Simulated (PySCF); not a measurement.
Gas-phase reaction: Al₂H₆ + Cl₂ + C₄H₆ (butadiene) ⇌ 2 Al(CH₃)₂Cl

Method: PySCF energies plus ideal-gas RRHO corrections (1 bar). † marks an energy on the PBE0/def2-TZVP geometry and frequencies; other levels use their own. MP2 and CCSD(T) freeze the core. All species are closed-shell singlets. Al₂H₆, Al(CH₃)₂Cl: computed as isolated molecules; such fragments, hydroxides, amides, oligomers or adducts are transient or little studied in the gas. MP2 isn't extrapolated to the basis-set limit. CCSD(T) isn't extrapolated to the basis-set limit.

| level | ΔH°(298 K), kJ |
|---|---|
| BLYP/def2-TZVP† | ___ |
| CCSD(T)/def2-SVP† | ___ |
| MP2/def2-SVP† | -759 |
| MP2/def2-TZVPP† | -772 |
| PBE0/def2-QZVP† | ___ |
| PBE0/def2-TZVP | -736 |

Q: Some entries are withheld; supply them.

A: 
- BLYP/def2-TZVP†, ΔH°(298 K), kJ: -666
- CCSD(T)/def2-SVP†, ΔH°(298 K), kJ: -705
- PBE0/def2-QZVP†, ΔH°(298 K), kJ: -739
